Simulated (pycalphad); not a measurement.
An equivalent pycalphad script:

```python
from pycalphad import Database, equilibrium, calculate, variables as v
import numpy as np
db = Database('COST507.tdb')
comps = ['AL', 'TA', 'VA']
phases = ['AL3M_D022', 'AL3TA2_H', 'AL3TA2_L', 'BCC_A2', 'FCC_A1', 'LIQUID', 'SIGMA']
eq = equilibrium(db, comps, phases, {v.X('TA'): 0.0367, v.T: np.arange(1850, 499, -50), v.P: 101325, v.N: 1}, output=['HM', 'SM'])
```

CALPHAD calculation (pycalphad, COST 507 light-alloy database (1999)), 1 atm. These are 1990s assessments: newer ones move some temperatures and phases. Amounts are mole fractions of atoms. Diffusion is slow at the low end, where real alloys seldom reach equilibrium.

Results at three of the temperatures:

```
T = 1500.00 K, P = 101325 Pa, N = 1 mol of atoms
G = -86314 J/mol, H = 41765 J/mol, S = 85.39 J/(mol K)  (SER reference)
chemical potentials (J/mol): Al -83096, Ta -170784
phase             fraction      x(Al)      x(Ta)
LIQUID              0.9051     0.9857     0.0143
AL3M_D022           0.0949     0.7500     0.2500
```

```
T = 1100.00 K, P = 101325 Pa, N = 1 mol of atoms
G = -54287 J/mol, H = 27771 J/mol, S = 74.60 J/(mol K)  (SER reference)
chemical potentials (J/mol): Al -50196, Ta -161674
phase             fraction      x(Al)      x(Ta)
LIQUID              0.8552     0.9994   0.000574
AL3M_D022           0.1448     0.7500     0.2500
```

```
T = 750.00 K, P = 101325 Pa, N = 1 mol of atoms
G = -31989 J/mol, H = 7503 J/mol, S = 52.66 J/(mol K)  (SER reference)
chemical potentials (J/mol): Al -27474, Ta -150507
phase             fraction      x(Al)      x(Ta)
FCC_A1              0.8539     0.9998   0.000203
AL3M_D022           0.1461     0.7500     0.2500
```

Changes of the phase set, refined by bisection:

```tsv
T (°C)	phases above	phases below
1375.3	liquid	AL3M_D022 + liquid
660.9	AL3M_D022 + liquid	AL3M_D022 + fcc
```

Database names, with the compositions (at.%) that they take in these runs: AL3M_D022: Al 75 Ta 25. FCC_A1 is fcc.
